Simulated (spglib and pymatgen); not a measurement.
This cell was written in a non-standard basis with a shifted origin.

```cif
data_Ni4O12Tb4
_chemical_formula_sum 'Ni4 O12 Tb4'
_space_group_name_H-M_alt 'P 1'
_space_group_IT_number 1
_cell_length_a 7.41194
_cell_length_b 10.58237
_cell_length_c 5.49718
_cell_angle_alpha 58.704
_cell_angle_beta 90.000
_cell_angle_gamma 45.541
loop_
_space_group_symop_operation_xyz
  'x, y, z'
loop_
_atom_site_label
_atom_site_type_symbol
_atom_site_fract_x
_atom_site_fract_y
_atom_site_fract_z
_atom_site_occupancy
Ni1 Ni 0.09326 0.59241 0.82842 1
Ni2 Ni 0.59326 0.59241 0.82842 1
Ni3 Ni 0.09326 0.09241 0.82842 1
Ni4 Ni 0.59326 0.09241 0.82842 1
O1 O 0.44377 0.29009 0.32878 1
O2 O 0.44377 0.79009 0.93270 1
O3 O 0.84739 0.29009 0.32878 1
O4 O 0.84739 0.79009 0.93270 1
O5 O 0.24814 0.18753 0.70907 1
O6 O 0.33913 0.39473 0.72414 1
O7 O 0.93838 0.99729 0.94777 1
O8 O 0.93838 0.49729 0.89931 1
O9 O 0.74275 0.39473 0.72414 1
O10 O 0.24814 0.68753 0.75753 1
O11 O 0.74275 0.89473 0.32806 1
O12 O 0.33913 0.89473 0.32806 1
Tb1 Tb 0.82497 0.61070 0.38117 1
Tb2 Tb 0.36155 0.57412 0.27567 1
Tb3 Tb 0.36155 0.07412 0.41775 1
Tb4 Tb 0.82497 0.11070 0.23909 1
```

Task: What is the symmetry of this crystal? Give space group, standard cell and sites.

Result: Orthorhombic, point group mmm, Pearson symbol oP20; the primitive cell holds 20 atoms. Sites, in one of the equivalent choices of origin:

Space group Pnma (No. 62); a = 5.4972 Å, b = 7.4119 Å, c = 5.1798 Å, α = 90.00°, β = 90.00°, γ = 90.00°

```tsv
atom	site	symmetry	x	y	z
Tb	4c	.m.	0.4290	0.2500	0.4817
Ni	4b	-1	0.0000	0.0000	0.5000
O	4c	.m.	0.0242	0.2500	0.5951
O	8d	1	0.1980	0.0482	0.1977
```

Coordinates from mp-755865 of the Materials Project (computed, not measured). (spglib and pymatgen; tolerance 0.01 Å.)
